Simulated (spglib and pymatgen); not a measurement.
Film: Dy(SiIr)2, I4/mmm (No. 139), a = b = 4.0646 Å, c = 9.9082 Å, α = β = γ = 90.00°.

Substrate: AlN, P6₃mc (No. 186), a = b = 3.1286 Å, c = 5.0170 Å, α = β = 90.00°, γ = 120.00°; face (001).

Question: How well do low-index faces of Dy(SiIr)2 match AlN (001)? Give a small common cell within about 3 % in length and 1 % in angle.

Answer: Several could match; the one computed here: lattice matching after Zur and McGill, cells up to 250 Å², about 3 % in length and 1 % in angle, strain as put on the film; geometry alone, chemistry at the interface ignored.

| film face | film meshes | substrate meshes | area (Å²) | side 1 (Å) | side 2 (Å) | angle (°) | strain 1 (%) | strain 2 (%) |
|---|---|---|---|---|---|---|---|---|
| (001) | 12 | 24 | 203.4 | 12.51 | 16.26 | 90.0 | +2.6 | -0.0 |
| (100) | none | – | – | – | – | – | – | – |
| (110) | 4 | 13 | 110.2 | 11.28 | 11.28 | 60.0 | -1.5 | -1.5 |
| (101) | 3 | 8 | 67.8 | 8.28 | 8.28 | 81.8 | +2.0 | +2.0 |

AlN: Structure: Materials Project mp-661, relaxed with DFT.

Coordinates from mp-4065 of the Materials Project (computed, not measured). Worked out with spglib and pymatgen to 0.01 Å.
